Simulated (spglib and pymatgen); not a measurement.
**NaTb(SiO3)2 structure problem**

This cell was written in a non-standard basis with a shifted origin.

```yaml
crystal:
  lattice:
    - [-8.30436, 4.47860, 8.36879]
    - [-1.18701, -4.72359, 8.36879]
    - [-2.82464, 4.47860, 8.36879]
  atoms:
    - { symbol: Na, position: [0.69026, 0.08171, 0.60499] }
    - { symbol: Na, position: [0.35986, 0.74831, 0.14319] }
    - { symbol: Na, position: [0.52506, 0.41501, 0.37409] }
    - { symbol: O, position: [0.27996, 0.19081, 0.90809] }
    - { symbol: O, position: [0.02516, 0.97251, 0.15859] }
    - { symbol: O, position: [0.26386, 0.48681, 0.84629] }
    - { symbol: O, position: [0.82366, 0.01811, 0.02529] }
    - { symbol: O, position: [0.77016, 0.63921, 0.84009] }
    - { symbol: O, position: [0.83086, 0.58011, 0.54209] }
    - { symbol: O, position: [0.41916, 0.16651, 0.51679] }
    - { symbol: O, position: [0.49216, 0.17431, 0.16309] }
    - { symbol: O, position: [0.22026, 0.52871, 0.29319] }
    - { symbol: O, position: [0.21926, 0.24991, 0.20609] }
    - { symbol: O, position: [0.22646, 0.81191, 0.72289] }
    - { symbol: O, position: [0.54446, 0.90421, 0.03079] }
    - { symbol: O, position: [0.82986, 0.30131, 0.45499] }
    - { symbol: O, position: [0.55796, 0.65571, 0.58509] }
    - { symbol: O, position: [0.78626, 0.34321, 0.90189] }
    - { symbol: O, position: [0.50566, 0.92581, 0.71739] }
    - { symbol: O, position: [0.63096, 0.66351, 0.23139] }
    - { symbol: O, position: [0.02496, 0.85751, 0.58959] }
    - { symbol: Si, position: [0.41906, 0.66341, 0.59769] }
    - { symbol: Si, position: [0.29706, 0.05051, 0.84259] }
    - { symbol: Si, position: [0.63106, 0.16661, 0.15049] }
    - { symbol: Si, position: [0.12936, 0.30471, 0.13099] }
    - { symbol: Si, position: [0.75306, 0.77951, 0.90559] }
    - { symbol: Si, position: [0.92076, 0.52531, 0.61719] }
    - { symbol: Tb, position: [0.20486, 0.00281, 0.47119] }
    - { symbol: Tb, position: [0.84526, 0.82721, 0.27699] }
    - { symbol: Tb, position: [0.52506, 0.41501, 0.87409] }
```

Task: Determine the space group and list the independent atoms.

Result: Triclinic, point group -1, Pearson symbol aP30; the primitive cell holds 30 atoms. Sites, in one of the equivalent choices of origin:

Space group P-1 (No. 2); a = 5.480 Å, b = 9.347 Å, c = 9.683 Å, α = 117.31°, β = 97.04°, γ = 100.09°

```tsv
atom	site	symmetry	x	y	z
Na	1a	-1	0.0000	0.0000	0.0000
Na	2i	1	0.8348	0.3961	0.0628
Tb	1g	-1	0.0000	0.5000	0.5000
Tb	2i	1	0.3202	0.7769	0.3647
Si	2i	1	0.2280	0.2405	0.8760
Si	2i	1	0.1060	0.1176	0.3660
Si	2i	1	0.3957	0.3612	0.2509
O	2i	1	0.5001	0.7154	0.1579
O	2i	1	0.0194	0.3239	0.8347
O	2i	1	0.1059	0.0368	0.7883
O	2i	1	0.0329	0.7561	0.5154
O	2i	1	0.2986	0.0502	0.4471
O	2i	1	0.2612	0.2110	0.2828
O	2i	1	0.6952	0.3857	0.2720
O	2i	1	0.3058	0.5262	0.3611
O	2i	1	0.2451	0.2889	0.0647
```

Structure: Materials Project mp-1193942, relaxed with DFT. (spglib and pymatgen; tolerance 0.01 Å.)
